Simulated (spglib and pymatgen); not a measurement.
```cif
data_Co4Si4Sm2
_chemical_formula_sum 'Sm2 Co4 Si4'
_space_group_name_H-M_alt 'I4/mmm'
_space_group_IT_number 139
_space_group_name_Hall '-I 4 2'
_cell_length_a 3.89312
_cell_length_b 3.89312
_cell_length_c 9.84654
_cell_angle_alpha 90.000
_cell_angle_beta 90.000
_cell_angle_gamma 90.000
loop_
_atom_site_label
_atom_site_type_symbol
_atom_site_symmetry_multiplicity
_atom_site_Wyckoff_symbol
_atom_site_fract_x
_atom_site_fract_y
_atom_site_fract_z
_atom_site_occupancy
Sm1 Sm 2 a 0.00000 0.00000 0.00000 1
Co1 Co 4 d 0.00000 0.50000 0.25000 1
Si1 Si 4 e 0.00000 0.00000 0.36764 1
```

Problem. Do the factor-group analysis of the Γ-point phonons.

Solution. Point group 4/mmm, 5 atoms in the primitive cell, 15 modes. Γ = A1g + B1g + 2Eg + 3A2u + 3Eu. Acoustic: A2u + Eu. IR active: 2A2u + 2Eu. Raman active: A1g + B1g + 2Eg. Silent: none. (Labels as in phonopy's character tables, standard setting.)

Problem. Which tensor components does the point group allow?

Solution. 
```
Item                                                                                   Result
------------------------  -------------------------------------------------------------------
Point group                                                                             4/mmm
Centre of inversion                                                                       yes
Chiral (Sohncke) group                                                                     no
Spontaneous polarisation                                                            forbidden
Dielectric tensor                                       2 independent; non-zero ε11, ε22, ε33
Piezoelectric tensor                                                                 all zero
Elastic tensor            6 independent; non-zero C11, C12, C13, C22, C23, C33, C44, C55, C66
```

(Cartesian frame: a along x, b in the xy plane; Voigt indices.)

Coordinates from mp-15968 of the Materials Project (computed, not measured). Analysis: spglib and pymatgen, 0.01 Å.
